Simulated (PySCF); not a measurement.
SiH2I2, SMILES I[SiH2]I. Geometry: PBE0-D3(BJ)/def2-SVP. The isomer is the one that the SMILES or the coordinates give; other isomers of the formula were not compared. The def2 effective core potentials stand for the cores of I; spin–orbit coupling is left out.

These are PBE0-D3(BJ)/def2-SVP (PySCF) values and carry that method's errors.

Harmonic wavenumbers (cm⁻¹): 85, 332, 404, 497, 660, 798, 914, 2257, 2275. Rotational constants (GHz): 8.591, 0.4860, 0.4626; symmetry number 2.

**Question.** Work out the zero-point energy and the ideal-gas rigid-rotor harmonic-oscillator thermochemistry at 298.15 K and 1 atm.

**Answer.** ZPE = ½ Σ hcν = ½ × 8223 cm⁻¹ = 49.18 kJ/mol. H − E(el) = 64.18 kJ/mol. Entropy in J/(mol K): translation 179.19, rotation 117.66, vibration 30.65, total 327.51. G − E(el) = -33.46 kJ/mol. Cp = 68.16 J/(mol K). Modes under 150 cm⁻¹ make the vibrational entropy uncertain.
